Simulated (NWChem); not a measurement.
C3H5FO; SMILES FC1COC1

```xyz
10

F      0.2724     1.7113     0.0000
C     -0.4442     0.5519     0.0000
C     -0.0112    -0.4943     1.0252
O      0.2103    -1.4593     0.0000
C     -0.0112    -0.4943    -1.0252
H     -1.5165     0.8044     0.0000
H     -0.7626    -0.8229     1.7629
H      0.9151    -0.1998     1.5518
H      0.9151    -0.1998    -1.5518
H     -0.7626    -0.8229    -1.7629
```
Atoms are numbered in this order, from 1.

All runs: NWChem. Pople sets run with spherical d functions. Coordinates come from a PBE0/def2-SVP optimisation. Level: PBE0/6-31G* with SMD (1 M gas to 1 M solution), gas-phase geometry.

```json
[
 {"solvent": "water", "dielectric constant": "78.4", "solvation free energy (kcal/mol)": "-3.2", "cavity-dispersion-structure term (kcal/mol)": "2.9", "dipole in solution (D)": "1.67"},
 {"solvent": "chloroform", "dielectric constant": "4.71", "solvation free energy (kcal/mol)": "-4.1", "cavity-dispersion-structure term (kcal/mol)": "-0.6", "dipole in solution (D)": "1.49"},
 {"solvent": "dichloromethane", "dielectric constant": "8.93", "solvation free energy (kcal/mol)": "-4.4", "cavity-dispersion-structure term (kcal/mol)": "-0.6", "dipole in solution (D)": "1.52"},
 {"solvent": "acetone", "dielectric constant": "20.5", "solvation free energy (kcal/mol)": "-4.6", "cavity-dispersion-structure term (kcal/mol)": "-0.7", "dipole in solution (D)": "1.54"},
 {"solvent": "chlorobenzene", "dielectric constant": "5.70", "solvation free energy (kcal/mol)": "-4.2", "cavity-dispersion-structure term (kcal/mol)": "-0.9", "dipole in solution (D)": "1.48"},
 {"solvent": "ethanol", "dielectric constant": "24.9", "solvation free energy (kcal/mol)": "-4.9", "cavity-dispersion-structure term (kcal/mol)": "0.7", "dipole in solution (D)": "1.63"},
 {"solvent": "tetrahydrofuran", "dielectric constant": "7.43", "solvation free energy (kcal/mol)": "-4.1", "cavity-dispersion-structure term (kcal/mol)": "-0.7", "dipole in solution (D)": "1.50"}
]
```
